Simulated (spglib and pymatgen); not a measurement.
```cif
data_Ca4Mn2O12Ru2
_chemical_formula_sum 'Ca4 Mn2 Ru2 O12'
_space_group_name_H-M_alt 'P21/c'
_space_group_IT_number 14
_space_group_name_Hall '-P 2ybc'
_cell_length_a 5.51413
_cell_length_b 5.67401
_cell_length_c 9.27926
_cell_angle_alpha 90.000
_cell_angle_beta 125.693
_cell_angle_gamma 90.000
loop_
_atom_site_label
_atom_site_type_symbol
_atom_site_symmetry_multiplicity
_atom_site_Wyckoff_symbol
_atom_site_fract_x
_atom_site_fract_y
_atom_site_fract_z
_atom_site_occupancy
Ca1 Ca 4 e 0.26166 0.44447 0.25051 1
Mn1 Mn 2 a 0.00000 0.00000 0.00000 1
Ru1 Ru 2 d 0.50000 0.00000 0.50000 1
O1 O 4 e 0.35603 0.21277 0.04808 1
O2 O 4 e 0.25844 0.69491 0.04772 1
O3 O 4 e 0.15195 0.02990 0.24666 1
```

**Question.** Compute the powder pattern for Cu Kα1 radiation (λ = 1.54056 Å).

**Answer.** Simulated powder pattern, Cu Kα1, λ = 1.54056 Å (kinematic, ideal powder, no thermal factors, no anomalous dispersion; the 30 strongest lines at most, above 1 %, up to 2θ = 90°):

```csv
2θ (°),I/Imax (%),hkl
19.57,20,(011)
19.81,13,(100)
20.06,7.4,(-1 0 2)
22.47,63,(-1 1 1)
23.59,25,(002)
31.51,50,(020)
32.45,47,(-2 0 2)
32.64,100,(111)
32.96,92,(-1 1 3)
37.64,7.7,(-1 2 2)
38.32,11,(-2 1 3)
39.18,8.4,(102)
45.86,64,(-2 2 2)
48.26,31,(004)
51.01,14,(-1 3 1)
51.98,7.8,(220)
52.42,8.3,(-2 2 4)
56.83,15,(131)
57.03,16,(-1 3 3)
57.80,25,(-3 1 1)
58.42,25,(-3 1 5)
58.78,21,(024)
58.96,11,(202)
59.77,9.8,(-2 0 6)
65.78,6.1,(040)
67.95,6.7,(-4 0 4)
68.40,13,(222)
69.14,14,(-2 2 6)
79.83,7.3,(115)
80.37,6.6,(-1 1 7)
```

The structure is the DFT-relaxed one (GGA, GGA+U or r2SCAN) of Materials Project entry mp-1227575. Analysis: spglib and pymatgen, 0.01 Å.
